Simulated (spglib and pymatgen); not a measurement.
```cif
data_F12K2Rb4Sc2
_chemical_formula_sum 'K2 Rb4 Sc2 F12'
_space_group_name_H-M_alt 'I4/m'
_space_group_IT_number 87
_space_group_name_Hall '-I 4'
_cell_length_a 6.27239
_cell_length_b 6.27239
_cell_length_c 9.10659
_cell_angle_alpha 90.000
_cell_angle_beta 90.000
_cell_angle_gamma 90.000
loop_
_atom_site_label
_atom_site_type_symbol
_atom_site_symmetry_multiplicity
_atom_site_Wyckoff_symbol
_atom_site_fract_x
_atom_site_fract_y
_atom_site_fract_z
_atom_site_occupancy
K1 K 2 b 0.00000 0.00000 0.50000 1
Rb1 Rb 4 d 0.00000 0.50000 0.25000 1
Sc1 Sc 2 a 0.00000 0.00000 0.00000 1
F1 F 8 h 0.16151 0.27796 0.00000 1
F2 F 4 e 0.00000 0.00000 0.22227 1
```

Question: Compute the powder pattern for Ag Kα radiation (λ = 0.560885 Å).

Answer: Simulated powder pattern, Ag Kα, λ = 0.560885 Å (kinematic, ideal powder, no thermal factors, no anomalous dispersion; the 30 strongest lines at most, above 1 %, up to 2θ = 30°):

```csv
2θ (°),d (Å),I/Imax (%),hkl
6.22,5.166,4.8,(101)
7.06,4.553,2.0,(002)
7.25,4.435,6.0,(110)
10.13,3.177,100,(112)
10.26,3.136,63,(200)
12.01,2.681,6.4,(211)+(121)
12.47,2.583,42,(202)
14.15,2.277,31,(004)
14.53,2.218,46,(220)
15.65,2.060,4.0,(213)+(123)
15.92,2.025,3.1,(114)
16.17,1.994,5.7,(222)
17.51,1.842,27,(204)
17.74,1.818,55,(132)+(312)
20.34,1.589,31,(224)
20.60,1.568,13,(400)
21.62,1.496,2.0,(314)+(134)
21.81,1.483,3.8,(402)
22.52,1.436,13,(116)
23.01,1.406,8.0,(332)
23.07,1.403,19,(420)+(240)
23.69,1.366,4.9,(206)
24.15,1.340,5.4,(242)+(422)
25.08,1.291,13,(404)
26.14,1.240,1.6,(334)
26.91,1.205,17,(136)+(316)
27.17,1.194,21,(424)+(244)
27.32,1.188,12,(512)+(152)
28.52,1.138,2.7,(008)
29.30,1.109,3.3,(440)
```

Structure: Materials Project mp-9348, relaxed with DFT. Worked out with spglib and pymatgen to 0.01 Å.
